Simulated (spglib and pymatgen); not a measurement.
## Y₅Pt₄ in Pnma

```cif
data_Pt16Y20
_chemical_formula_sum 'Y20 Pt16'
_space_group_name_H-M_alt 'Pnma'
_space_group_IT_number 62
_space_group_name_Hall '-P 2ac 2n'
_cell_length_a 7.50707
_cell_length_b 14.60915
_cell_length_c 7.57968
_cell_angle_alpha 90.000
_cell_angle_beta 90.000
_cell_angle_gamma 90.000
loop_
_atom_site_label
_atom_site_type_symbol
_atom_site_symmetry_multiplicity
_atom_site_Wyckoff_symbol
_atom_site_fract_x
_atom_site_fract_y
_atom_site_fract_z
_atom_site_occupancy
Y1 Y 4 c 0.18185 0.25000 0.51181 1
Y2 Y 8 d 0.34377 0.12180 0.16792 1
Y3 Y 8 d 0.00173 0.59354 0.18046 1
Pt1 Pt 4 c 0.18649 0.75000 0.35985 1
Pt2 Pt 4 c 0.04816 0.25000 0.11201 1
Pt3 Pt 8 d 0.18279 0.04164 0.46818 1
```

How many optical modes are there at Γ, of which symmetry, and which show in IR and Raman spectra?

Point group mmm, 36 atoms in the primitive cell, 108 modes. Γ = 15Ag + 12B1g + 15B2g + 12B3g + 12Au + 15B1u + 12B2u + 15B3u. Acoustic: B1u + B2u + B3u. IR active: 14B1u + 11B2u + 14B3u. Raman active: 15Ag + 12B1g + 15B2g + 12B3g. Silent: 12Au. (Labels as in phonopy's character tables, standard setting.)

The structure is the DFT-relaxed one (GGA, GGA+U or r2SCAN) of Materials Project entry mp-12175. Worked out with spglib and pymatgen to 0.01 Å.
